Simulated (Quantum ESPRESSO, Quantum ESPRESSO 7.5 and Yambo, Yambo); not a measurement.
**BTe (GaSe-type monolayer): G0W0 with Yambo, start to end**

Aim: the G0W0 gap of BTe (GaSe-type monolayer) on PBE, step by step.

Main program and level: Quantum ESPRESSO 7.5 and Yambo 5.3.0; PBE and many-body steps on it, plane waves.

Report form: the programs' logs are mostly left out.

## 1. Set-up

The cell holds 4 atoms: 2 B and 2 Te. Its edges and angles: a = 3.570 Å, b = 3.570 Å, c = 16.000 Å, α = 90.0°, β = 90.0°, γ = 120.0°. Vacuum lies along c.

The structure was relaxed with PBE. The runs that relaxed it are not among those shown. Spin-orbit coupling is left out unless a step names it.

## 2. Ground state

This step: Quantum ESPRESSO 7.5; DFT, PBE, plane waves, norm-conserving pseudopotentials.

The ground-state density comes first.

Contents of pw.in:

```
&control
  calculation = 'scf'
  prefix = 'x'
  outdir = 'o'
  pseudo_dir = 'pseudo'
/
&system
  ibrav = 0
  nat = 4
  ntyp = 2
  ecutwfc = 68.0
  nbnd = 25
  force_symmorphic = .true.
/
&electrons
  conv_thr = 1e-10
  electron_maxstep = 80
  mixing_beta = 0.5
/
ATOMIC_SPECIES
  B 10.81 B.upf
  Te 127.6 Te.upf
CELL_PARAMETERS angstrom
  3.5697488949 0.0000000003 0.0000000000
  -1.7848744477 3.0914932280 0.0000000000
  0.0000000000 0.0000000000 16.0000000000
ATOMIC_POSITIONS crystal
  B 0.3333333333 0.6666666667 0.5535056986
  B 0.3333333333 0.6666666667 0.4464943014
  Te 0.6666666667 0.3333333333 0.6195329599
  Te 0.6666666667 0.3333333333 0.3804670401
K_POINTS automatic
  12 12 1 0 0 0
```

Run with:

```bash
$ OMP_NUM_THREADS=1 mpirun -n 4 pw.x -nk 4 -in pw.in > pw.out
```

It took 20 s on 4 MPI ranks of Arm Neoverse V2, shared host; peak memory 0.54 GiB.

This step gave:

```yaml
total_energy: -5865.8783 eV
gap: 1.545 eV
k_of_the_valence_top: 0, 0, 0
k_of_the_conduction_bottom: 0, 0.3333, 0
least_direct_gap: 2.334 eV
```

The gap is indirect, with the least direct gap 0.79 eV higher.

## 3. Bands along the symmetry lines

Levels along a band path, at the cheap level, show where the edges lie and whether the meshes to come will hold them.

Contents of pw.in:

```
&control
  calculation = 'bands'
  prefix = 'x'
  outdir = 'o'
  pseudo_dir = 'pseudo'
/
&system
  ibrav = 0
  nat = 4
  ntyp = 2
  ecutwfc = 68.0
  nbnd = 25
  force_symmorphic = .true.
/
&electrons
  conv_thr = 1e-9
  electron_maxstep = 80
  diago_full_acc = .true.
  diago_thr_init = 5e-6
/
ATOMIC_SPECIES
  B 10.81 B.upf
  Te 127.6 Te.upf
CELL_PARAMETERS angstrom
  3.5697488949 0.0000000003 0.0000000000
  -1.7848744477 3.0914932280 0.0000000000
  0.0000000000 0.0000000000 16.0000000000
ATOMIC_POSITIONS crystal
  B 0.3333333333 0.6666666667 0.5535056986
  B 0.3333333333 0.6666666667 0.4464943014
  Te 0.6666666667 0.3333333333 0.6195329599
  Te 0.6666666667 0.3333333333 0.3804670401
K_POINTS crystal
  25
  0.00000000 0.00000000 0.00000000 1
  0.06250000 0.00000000 0.00000000 1
  0.12500000 0.00000000 0.00000000 1
  0.18750000 0.00000000 0.00000000 1
  0.25000000 0.00000000 0.00000000 1
  0.31250000 0.00000000 0.00000000 1
  0.37500000 0.00000000 0.00000000 1
  0.43750000 0.00000000 0.00000000 1
  0.50000000 0.00000000 0.00000000 1
  0.47916667 0.04166667 0.00000000 1
  0.45833333 0.08333333 0.00000000 1
  0.43750000 0.12500000 0.00000000 1
  0.41666666 0.16666666 0.00000000 1
  0.39583333 0.20833333 0.00000000 1
  0.37500000 0.25000000 0.00000000 1
  0.35416666 0.29166666 0.00000000 1
  0.33333333 0.33333333 0.00000000 1
  0.29166666 0.29166666 0.00000000 1
  0.25000000 0.25000000 0.00000000 1
  0.20833333 0.20833333 0.00000000 1
  0.16666666 0.16666666 0.00000000 1
  0.12500000 0.12500000 0.00000000 1
  0.08333333 0.08333333 0.00000000 1
  0.04166667 0.04166667 0.00000000 1
  0.00000000 0.00000000 0.00000000 1
```

Elapsed: 9.4 s, on 4 MPI ranks; peak memory 0.39 GiB; 37 s of CPU time.

Numbers from this step:

```
gap                        : 1.544 eV
k of the valence top       : 0, 0, 0
k of the conduction bottom : 0.375, 0, 0
least direct gap           : 2.334 eV
```

The gap is 1.544 eV, −0.001 eV from the run before at this level.

The electronic bands at the labelled points (eV, zero at the top of the highest filled band):

```csv
point,band 16,band 17,band 18,band 19,band 20,band 21,band 22,band 23
Γ,-1.31,-0.96,0.00,0.00,2.33,2.76,2.76,3.08
halfway,-2.49,-2.46,-1.32,-1.24,1.63,2.78,3.91,4.06
M,-3.22,-2.73,-2.04,-1.55,1.55,1.76,3.30,4.19
halfway,-3.89,-3.59,-2.77,-1.33,2.20,2.97,3.52,4.60
K,-4.70,-3.58,-3.08,-1.14,1.58,3.72,4.53,5.02
halfway,-3.48,-2.37,-2.20,-1.39,2.41,3.49,4.09,4.47
Γ,-1.31,-0.96,0.00,0.00,2.33,2.76,2.76,3.08
```

## 4. Empty states on the mesh, 6×6×1 mesh, 76 bands

The sums over transitions need many empty states on a uniform mesh; this step solves for them.

Contents of pw.in:

```
&control
  calculation = 'nscf'
  prefix = 'x'
  outdir = 'o'
  pseudo_dir = 'pseudo'
/
&system
  ibrav = 0
  nat = 4
  ntyp = 2
  ecutwfc = 68.0
  nbnd = 76
  force_symmorphic = .true.
/
&electrons
  conv_thr = 1e-9
  electron_maxstep = 80
  diago_full_acc = .true.
  diago_thr_init = 5e-6
/
ATOMIC_SPECIES
  B 10.81 B.upf
  Te 127.6 Te.upf
CELL_PARAMETERS angstrom
  3.5697488949 0.0000000003 0.0000000000
  -1.7848744477 3.0914932280 0.0000000000
  0.0000000000 0.0000000000 16.0000000000
ATOMIC_POSITIONS crystal
  B 0.3333333333 0.6666666667 0.5535056986
  B 0.3333333333 0.6666666667 0.4464943014
  Te 0.6666666667 0.3333333333 0.6195329599
  Te 0.6666666667 0.3333333333 0.3804670401
K_POINTS automatic
  6 6 1 0 0 0
```

Wall time 13 s (4 MPI ranks); peak memory 0.59 GiB.

This step gave:

| Property | Result |
| --- | --- |
| gap | 1.545 eV |
| k of the valence top | 0, 0, 0 |
| k of the conduction bottom | 0, 0.3333, 0 |
| least direct gap | 2.334 eV |
| k points computed | 7 |
| lowest point of the top converged band, above the valence top | 24.49 eV |

On this mesh the gap is 1.545 eV.

## 5. Conversion and set-up

This step: Yambo 5.3.0; conversion and set-up on PBE, plane waves, norm-conserving pseudopotentials.

The states are converted to the many-body program's format and the q mesh is built.

Run with:

```bash
$ (cd o/x.save; p2y > p2y.log; mv SAVE ../..); yambo > setup.log
```

## 6. Screening and self-energy, 6×6×1 mesh, 76 bands, screening to 88.4 eV

Now the one-shot GW correction: screening in the RPA, then the self-energy of the levels asked for.

This step: G0W0 on PBE, plane waves, norm-conserving pseudopotentials.

Contents of gw1.in:

```
HF_and_locXC
gw0
dyson
ppa
em1d
rim_cut
rim_w
RandQpts= 3000000
RandGvec= 100 RL
CUTGeo= "slab z"
RandGvecW= 9 RL
EXXRLvcs= 68 Ry
VXCRLvcs= 272 Ry
Chimod= "HARTREE"
% BndsRnXp
 1 | 76 |
%
NGsBlkXp= 6.5 Ry
% LongDrXp
 1 | 1 | 0 |
%
% GbndRnge
 1 | 76 |
%
DysSolver= "n"
ExtendOut
PPAPntXp= 27.21138 eV
% QPkrange
 1 | 1 | 18 | 21 |
 3 | 3 | 18 | 21 |
%
```

Run with:

```bash
$ OMP_NUM_THREADS=1 mpirun -n 4 yambo -F gw1.in -J gw1 -C gw1 > gw1.log
```

Numbers from this step:

```yaml
g0w0_gap_on_the_points_computed: 2.929 eV
starting_gap_on_the_mesh: 1.545 eV
k_of_the_valence_top: 0, 0, 0
k_of_the_conduction_bottom: 0, 0.3333, 0
least_direct_g0w0_gap_on_the_computed_points: 3.899 eV
z_at_the_valence_top: 0.7742
z_at_the_conduction_bottom: 0.7715
```

The gap on the mesh goes from 1.54 eV to 2.93 eV, a correction of +1.38 eV.

Limits: finite bands, cutoff and mesh; exchange with frozen shells missing; no spin-orbit coupling. v1 is the top filled band, c1 the lowest empty one. Levels before and after the correction, in eV, zero at the valence-band top of each column:

```csv
,conduction bottom,valence top
Kohn-Sham,1.54,0.00
G0W0,2.93,0.00
```

```csv
,level,energy (eV)
Kohn-Sham,Γ v2-v1,0.000
Kohn-Sham,Γ c1,2.334
Kohn-Sham,Γ c2,2.764
Kohn-Sham,(0 0.333 0) v2,-1.853
Kohn-Sham,(0 0.333 0) v1,-1.668
Kohn-Sham,(0 0.333 0) c1,1.545
Kohn-Sham,(0 0.333 0) c2,2.283
G0W0,Γ v2-v1,0.000
G0W0,Γ c1,3.899
G0W0,Γ c2,4.114
G0W0,(0 0.333 0) v2,-1.915
G0W0,(0 0.333 0) v1,-1.772
G0W0,(0 0.333 0) c1,2.929
G0W0,(0 0.333 0) c2,3.719
```

## 7. Where the time went

Times are wall times on the hardware named with each run, good to a factor of about two.

```csv
step,time,memory (GiB)
ground state,20 s,0.54
bands along the symmetry lines,9.4 s,0.39
empty states on the mesh,13 s,0.59
```

## 8. What came out

```
PBE gap              : 1.54 eV, indirect
G0W0 gap on the mesh : 2.93 eV
GW settings          : 6×6×1 mesh, 76 bands, screening to 88.4 eV, Godby-Needs plasmon pole
known limits         : not at the basis limit; exchange with frozen shells missing; no spin-orbit coupling
```

What this shows: G0W0 moves the gap on the mesh from 1.54 eV to 2.93 eV (+1.38 eV), with Z of 0.77 and 0.77 at the edges. Only 2 of the mesh's irreducible points were corrected, so a valley elsewhere could overtake. The dearest step here is «screening and self-energy». Bands and cutoff are finite, so the gap is not at the basis limit. The miss can reach some tenths of an eV and take either sign; the mesh is an error of its own. In the G0W0 run levels were corrected at 2 k points alone, so a gap called «on the mesh» is the least over those, and an edge elsewhere would be missed. The norm-conserving file of at least one element keeps a d shell over frozen s and p shells of the same row. Exchange with those shells is missing from the self-energy, an error of 0.3 to 0.9 eV in cases checked, whose sign depends on which edge lies on those atoms. The many-body steps are scalar-relativistic: spin-orbit coupling is not in them.

[Paths, hosts, dates, memory and timing lines, banners, echoed tables and standing remarks are left out of the program output.]

[Logs are printed without paths, hosts, clocks, repeated set-up lines and the standing remarks that a program may print on its own settings, such as how far it seeks lower states.]

[Runs of the session that timed out or met a known fault of the program may be left out.]

[Hosts, paths, dates, database ids (printed as entryN), source tags and the programs' standing remarks are cut or masked in the printed files.]
